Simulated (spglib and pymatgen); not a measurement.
# Dy4Ga12Pd structure problem

An unreduced description of a crystal follows.

```
Dy4Ga12Pd
1.0
    4.27494     4.27494   -12.82484
    0.00000     8.54989    -8.54989
    8.54989     0.00000    -8.54989
Dy Ga Pd
4 12 1
Direct
  0.56410   0.24375   0.53152
  0.56410   0.74375   0.03152
  0.56410   0.74375   0.53152
  0.56410   0.24375   0.03152
  0.56410   0.49375   0.53152
  0.56410   0.49375   0.78152
  0.46886   0.04137   0.82914
  0.65934   0.44613   0.23390
  0.46886   0.04137   0.12676
  0.56410   0.99375   0.53152
  0.46886   0.33899   0.82914
  0.56410   0.74375   0.28152
  0.65934   0.14851   0.23390
  0.56410   0.99375   0.28152
  0.56410   0.74375   0.78152
  0.65934   0.44613   0.93628
  0.06410   0.74375   0.53152
```

### Question
What is the symmetry of this crystal? Give space group, standard cell and sites.

### Answer
Cubic, point group m-3m, Pearson symbol cI34; the primitive cell holds 17 atoms. Sites, in one of the equivalent choices of origin:

Space group Im-3m (No. 229); a = 8.5499 Å, b = 8.5499 Å, c = 8.5499 Å, α = 90.00°, β = 90.00°, γ = 90.00°

```
atom  site  symmetry       x       y       z
----  ----  --------  ------  ------  ------
Dy      8c      .-3m  0.2500  0.2500  0.2500
Ga     12d     -4m.2  0.0000  0.2500  0.5000
Ga     12e      4m.m  0.0000  0.0000  0.2976
Pd      2a      m-3m  0.0000  0.0000  0.0000
```

Structure: Materials Project mp-1188432, relaxed with DFT. By spglib and pymatgen, symprec 0.01 Å.
